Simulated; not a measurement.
**RbTe3Br (built on the sites of a database entry of RbIO3): following an unstable mode**

Wanted: the energy along a soft mode of RbTe3Br (built on the sites of a database entry of RbIO3) and the structure at the end.

Calculated with an electronic-structure code; DFT PBEsol, scalar-relativistic, plane waves, PAW.

Report form: the programs' logs are mostly left out.

The structure was built from a prototype and need not be the compound's stable phase.

### 1. The structure

The structure is cubic, space group Pm-3m (No. 221). Conventional cell: a = 5.661 Å, b = 5.661 Å, c = 5.661 Å, α = 90.00°, β = 90.00°, γ = 90.00°. Nearest to Rb lie 12 Te at 4.00 Å. Br has 6 Te at 2.83 Å nearest. Nearest to Te lie 2 Br at 2.83 Å and 4 Rb at 4.00 Å. Farther neighbours and most contacts between anions are not listed.

### 2. The dispersion

The cell comes from relaxations at this level that are not shown. Stability and thermal properties need the whole zone. Linear response on a 2×2×2 q mesh gives force constants as far as a supercell of that size would.

Contents of input.yaml:

```yaml
crystal:
  lattice:
    - [5.6606318166, 0.0, 0.0]
    - [0.0, 5.6606318166, 0.0]
    - [0.0, 0.0, 5.6606318166]
  atoms:
    - { symbol: Rb, position: [0.0, 0.0, 0.0] }
    - { symbol: Br, position: [0.5, 0.5, 0.5] }
    - { symbol: Te, position: [0.5, 0.5, 0.0] }
    - { symbol: Te, position: [0.0, 0.5, 0.5] }
    - { symbol: Te, position: [0.5, 0.0, 0.5] }
kpoints:
  mp_grid: { grid: [6, 6, 6] }
hamiltonian:
  xc: pbesol
scf:
  occupations: { method: methfessel_paxton, width: 0.2 }
output:
  eigenvalues: true
phonons:
  method: dfpt
  qmesh: [2, 2, 2]
  temperatures: { t_max: 1000, t_step: 50 }
  qpath:
    path:
      - [[0.0, 0.0, 0.0], [0.0, 0.5, 0.0], [0.5, 0.5, 0.0], [0.0, 0.0, 0.0], [0.5, 0.5, 0.5], [0.0, 0.5, 0.0]]
      - [[0.5, 0.5, 0.5], [0.5, 0.5, 0.0]]
    npoints: 10
```

On the command line:

```bash
> dft run input.yaml --threads 8 --pin off --max-ram 14336MiB --backend cpu --events-out ev --progress --plain --runs-dir out
```

Elapsed: 2.4 min, on 8 threads of Arm Neoverse V2, shared host; peak memory 1.7 GiB; 18 min of CPU time.

Numbers from this step:

* volume per atom: 36.28 Å³
* gap on the k-mesh: 0 eV
* sum-rule residual before enforcement: 8.56e-5 eV/Å²
* lowest frequency on the path: -106.5 cm⁻¹
* point group: m-3m
* highest frequency on the path or at a solved wavevector: 141 cm⁻¹
* highest optical mode at the zone centre (no LO-TO term): 141.0 cm⁻¹
* lowest optical zone-centre mode: -81.5 cm⁻¹
* lowest mode on the q mesh (acoustic modes at Γ apart): -106.5 cm⁻¹

Frequencies (cm⁻¹) solved at each irreducible wavevector; negative means imaginary. Frequencies by wavevector, by row:

| q in reciprocal lattice units | star | mode 1 | mode 2 | mode 3 | mode 4 | mode 13 | mode 14 | mode 15 |
| --- | --- | --- | --- | --- | --- | --- | --- | --- |
| 0 0 0 | 1 | -81.5 | -81.5 | -81.5 | -28.1 | 141 | 141 | 141 |
| 0 0 -0.5 | 3 | -88.4 | -77.5 | -77.5 | -74.3 | 97.2 | 133.5 | 133.5 |
| 0 -0.5 -0.5 | 3 | -105.8 | -81.7 | -81.7 | -73.5 | 104.9 | 105.2 | 126.8 |
| -0.5 -0.5 -0.5 | 1 | -106.5 | -106.5 | -106.5 | -31.1 | 111.8 | 111.8 | 116.9 |

Interpolated from a 2×2×2 q mesh. Phonon branches along the path, in cm⁻¹:

| point | branch 1 | branch 2 | branch 3 | branch 4 | branch 12 | branch 13 | branch 14 | branch 15 |
| --- | --- | --- | --- | --- | --- | --- | --- | --- |
| Γ | -82 | -82 | -82 | -28 | 55 | 141 | 141 | 141 |
| halfway | -84 | -82 | -82 | -51 | 56 | 128 | 137 | 137 |
| X | -88 | -78 | -78 | -74 | 90 | 97 | 134 | 134 |
| halfway | -98 | -80 | -79 | -77 | 82 | 101 | 124 | 130 |
| M | -106 | -82 | -82 | -73 | 73 | 105 | 105 | 127 |
| halfway | -91 | -82 | -80 | -68 | 58 | 125 | 126 | 134 |
| Γ | -82 | -82 | -82 | -28 | 55 | 141 | 141 | 141 |
| halfway | -94 | -87 | -87 | -65 | 53 | 124 | 124 | 124 |
| R | -106 | -106 | -106 | -31 | 51 | 112 | 112 | 117 |
| halfway | -100 | -96 | -89 | -67 | 72 | 105 | 122 | 123 |
| X | -88 | -78 | -78 | -74 | 90 | 97 | 134 | 134 |
| jump to R | -106 | -106 | -106 | -31 | 51 | 112 | 112 | 117 |
| halfway | -106 | -98 | -98 | -55 | 60 | 108 | 110 | 122 |
| M | -106 | -82 | -82 | -73 | 73 | 105 | 105 | 127 |

Symmetry leaves 4 wavevectors to solve. The lowest mode among them, the acoustic zeros apart, lies at q = (-0.5, -0.5, -0.5) and is imaginary, 106.5i cm⁻¹, so the energy falls along it.

### 3. The mode frozen in, largest atomic shift 0 Å

The mode followed lies at q = (-0.5, -0.5, -0.5) with frequency 106.5i cm⁻¹ and is 3-fold degenerate, the softest among the wavevectors solved. At small amplitude the distorted cell has space group no. 139 by a symmetry search on the positions. The undistorted cell that holds it gives the zero of energy on the same k mesh.

System of this step: RbTe3Br (built on the sites of a database entry of RbIO3). It takes space group Pm-3m (No. 221, cubic). The conventional cell has a = 5.661 Å, b = 5.661 Å, c = 5.661 Å, α = 90.00°, β = 90.00°, γ = 90.00°. Rb has 12 Te at 4.00 Å nearest. Nearest to Br lie 6 Te at 2.83 Å. Nearest to Te lie 2 Br at 2.83 Å and 4 Rb at 4.00 Å. Farther neighbours and most contacts between anions are not listed.

Contents of input.yaml:

```yaml
crystal:
  lattice:
    - [5.6606318166, 5.6606318166, 0.0]
    - [5.6606318166, 0.0, 5.6606318166]
    - [5.6606318166, 0.0, -5.6606318166]
  atoms:
    - { symbol: Rb, position: [0.0, 0.5, 0.5] }
    - { symbol: Rb, position: [0.0, 0.0, 0.0] }
    - { symbol: Br, position: [0.5, 0.25, 0.75] }
    - { symbol: Br, position: [0.5, 0.75, 0.25] }
    - { symbol: Te, position: [0.5, 0.0, 1.0] }
    - { symbol: Te, position: [0.5, 0.5, 0.5] }
    - { symbol: Te, position: [0.5, 0.0, 0.5] }
    - { symbol: Te, position: [0.5, 0.5, 0.0] }
    - { symbol: Te, position: [0.0, 0.0, 0.5] }
    - { symbol: Te, position: [0.0, 0.5, 0.0] }
kpoints:
  mp_grid: { grid: [6, 6, 6] }
hamiltonian:
  xc: pbesol
scf:
  occupations: { method: methfessel_paxton, width: 0.2 }
output:
  forces: true
  stress: true
  eigenvalues: true
```

Elapsed: 3.9 s, on 8 threads; peak memory 1.6 GiB.

This step gave:

```
pressure                         : -0.04935 GPa
energy from the undistorted cell : 0 meV/atom
```

The run ends at a pressure of -0.05 GPa.

### 4. The mode frozen in, largest atomic shift 0.6 Å

The atoms are moved along the unstable eigenvector, the largest shift by 0.6 Å, with the cell fixed.

Contents of input.yaml:

```yaml
crystal:
  lattice:
    - [5.6606318166, 5.6606318166, 0.0]
    - [5.6606318166, 0.0, 5.6606318166]
    - [5.6606318166, 0.0, -5.6606318166]
  atoms:
    - { symbol: Rb, position: [-0.0019963314, 0.5009981657, 0.5009981657] }
    - { symbol: Rb, position: [0.0019963314, -0.0009981657, -0.0009981657] }
    - { symbol: Br, position: [0.5, 0.25, 0.75] }
    - { symbol: Br, position: [0.5, 0.75, 0.25] }
    - { symbol: Te, position: [0.5, 0.0529976175, 1.0529976175] }
    - { symbol: Te, position: [0.5, 0.4470023825, 0.4470023825] }
    - { symbol: Te, position: [0.5, 0.0529976175, 0.4470023825] }
    - { symbol: Te, position: [0.5, 0.4470023825, 0.0529976175] }
    - { symbol: Te, position: [0.0, 0.0, 0.5] }
    - { symbol: Te, position: [0.0, 0.5, 0.0] }
kpoints:
  mp_grid: { grid: [6, 6, 6] }
hamiltonian:
  xc: pbesol
scf:
  occupations: { method: methfessel_paxton, width: 0.2 }
output:
  forces: true
  stress: true
  eigenvalues: true
```

Elapsed: 7.3 s, on 8 threads; peak memory 1.7 GiB; 56 s of CPU time.

This step gave:

```
pressure                         : 1.147 GPa
energy from the undistorted cell : -134.0 meV/atom
```

The energy, extrapolated to zero smearing, is -133.98 meV/atom against the undistorted cell.

The run ends at a pressure of 1.15 GPa, with forces up to 1.3 eV/Å.

### 5. Energy along the mode, all amplitudes (two of the runs are shown above)

An imaginary frequency means negative curvature, so the energy should fall and then rise again as anharmonic terms take over.

Numbers from this step:

| Quantity | Value |
| --- | --- |
| depth at the lowest point sampled | 134.0 meV/atom |
| largest atomic shift at that point | 0.6 Å |

Energy from the parent against largest atomic shift:

| largest atomic shift (Å) | energy from the parent (meV/atom) |
| --- | --- |
| 0.000 | 0 |
| 0.040 | -0.81 |
| 0.080 | -3.16 |
| 0.140 | -8.99 |
| 0.220 | -19.2 |
| 0.320 | -36.2 |
| 0.450 | -68.6 |
| 0.600 | -134 |

Displacement at unit largest shift by atom:

| atom | x (Å) | y (Å) | z (Å) | size |
| --- | --- | --- | --- | --- |
| Rb1 | 0.00 | -0.02 | 0.00 | 0.02 |
| Rb2 | 0.00 | 0.02 | 0.00 | 0.02 |
| Br3 | 0.00 | 0.00 | 0.00 | 0.00 |
| Br4 | 0.00 | 0.00 | 0.00 | 0.00 |
| Te5 | 1.00 | 0.00 | 0.00 | 1.00 |
| Te6 | -1.00 | 0.00 | 0.00 | 1.00 |
| Te7 | 0.00 | 0.00 | 1.00 | 1.00 |
| Te8 | 0.00 | 0.00 | -1.00 | 1.00 |
| Te9 | 0.00 | 0.00 | 0.00 | 0.00 |
| Te10 | 0.00 | 0.00 | 0.00 | 0.00 |

The lowest of the steps tried is the last one, at 0.6 Å, 134 meV/atom below the parent; the bottom of the well need not coincide with a step.

### 6. Relaxation from the frozen mode

Starting from the lowest point found, all atoms and the cell are let go, so that strain and other modes of the same symmetry can join in.

input.yaml, as its differences from that of step 4:

```diff
@@ -26 +26,6 @@
   eigenvalues: true
+relax:
+  adjacent_minimum: "off"
+  f_tol: 0.002
+  max_steps: 120
+  cell: { stress_tol: 0.03 }
```

Wall time 75 s (8 threads); peak memory 2.1 GiB; 9.7 min of CPU time.

The steps of the relaxation:

| step | energy less that of the first step (eV) | largest force component (eV/Å) | pressure (GPa) | volume (Å³) |
| --- | --- | --- | --- | --- |
| 1 | 0.0000 | 1.2792 | 1.15 | 362.76 |
| 2 | -1.2268 | 1.1161 | 1.44 | 372.39 |
| 3 | -1.4636 | 1.6250 | 3.07 | 388.60 |
| 4 | -1.7766 | 0.4937 | -0.95 | 433.34 |
| 5 | -1.8090 | 0.1676 | -0.48 | 428.43 |
| 6 | -1.8493 | 0.0371 | 0.06 | 417.27 |
| 7 | -1.8495 | 0.0055 | 0.00 | 417.91 |
| 8 | -1.8495 | 0.0012 | 0.00 | 417.86 |
| 9* | -1.8544 | 0.0012 | 0.00 | 417.86 |

Relaxation steps marked * repeat the geometry before them on a plane-wave basis chosen anew for their cell, so energy and pressure can jump there.

Forces are held to the 16 operations that the run works with; a distortion that breaks them can't arise in this run.

| conventional cell, symmetrised | before | after | change |
| --- | --- | --- | --- |
| a (Å) | 8.005 | 8.421 | +5.2 % |
| b (Å) | 8.005 | 8.421 | +5.2 % |
| c (Å) | 11.321 | 11.785 | +4.1 % |
| volume (Å³/atom) | 36.28 | 41.79 | +15.2 % |

The atoms that moved most (Å, as changes of fractional coordinates times the final cell):

| atom | dx | dy | dz | length |
| --- | --- | --- | --- | --- |
| Te5 | 0.391 | 0.000 | 0.000 | 0.391 |
| Te8 | 0.000 | 0.000 | -0.391 | 0.391 |
| Te7 | 0.000 | 0.000 | 0.391 | 0.391 |
| Te6 | -0.391 | 0.000 | 0.000 | 0.391 |
| Rb2 | 0.000 | 0.237 | 0.000 | 0.237 |
| Rb1 | 0.000 | -0.237 | 0.000 | 0.237 |

The relaxed structure:

```xyz
10
Lattice="5.9546 5.8924 0.0000 5.9546 0.0000 5.9546 5.9546 0.0000 -5.9546" Properties=species:S:1:pos:R:3 pbc="T T T"
Rb    5.9546   -0.2485    0.0000
Rb    0.0000    0.2485    0.0000
Br    8.9319    2.9462   -2.9773
Br    8.9319    2.9462    2.9773
Te    9.9546    2.9462   -5.9546
Te    7.9093    2.9462    0.0000
Te    5.9546    2.9462   -1.9547
Te    5.9546    2.9462    1.9547
Te    2.9773    0.0000   -2.9773
Te    2.9773    0.0000    2.9773
```

This step gave:

```yaml
pressure: -0.004524 GPa
volume_per_atom: 41.79 Å³
```

The distorted start has space group I4/mmm; the relaxation ends in I4/mmm.

### 7. Results

- unstable mode of the parent: q = (-0.5, -0.5, -0.5), 106i cm⁻¹
- depth at the lowest point sampled: 134 meV/atom
- largest atomic shift at that point: 0.6 Å
- space group reached (within 0.01 Å): I4/mmm
- energy gained over the parent (first relaxation, on the mesh of the frozen mode): 319 meV/atom
- volume per atom, phase reached: 41.8 Å³

In words: Along this mode the structure falls into I4/mmm, 319 meV/atom below the parent. At the parent's cell the well is 134.0 meV/atom deep on the steps tried, with its lowest point at a shift of 0.6 Å. That is the last step tried, so the steps alone don't bracket the bottom of the well. Relaxing atoms and cell changes the gain by +185.34 meV/atom against the lowest step (energies at zero smearing). The modes of the phase reached were not computed on this path. Of the 4 patterns followed to their end from this parent, this one ends 187 meV/atom above the lowest, Imma. Each path keeps the symmetry of its pattern, so a lower phase may lie along a pattern not tried. With no gap, or one that is small against the smearing, the frequencies hang on the k mesh and the smearing, most of all near Kohn anomalies. The volume moved by more than a tenth on the k mesh of the start, so the energy gain is rough. Spin-orbit coupling is left out, which can matter for the heavy elements here. The starting cell was built on a prototype and not taken from a measurement, so the phase need not exist.

[Logs are printed without paths, hosts, clocks, repeated set-up lines and the standing remarks that a program may print on its own settings, such as how far it seeks lower states.]

[Hosts, paths, dates, database ids (printed as entryN), source tags and the programs' standing remarks are cut or masked in the printed files.]
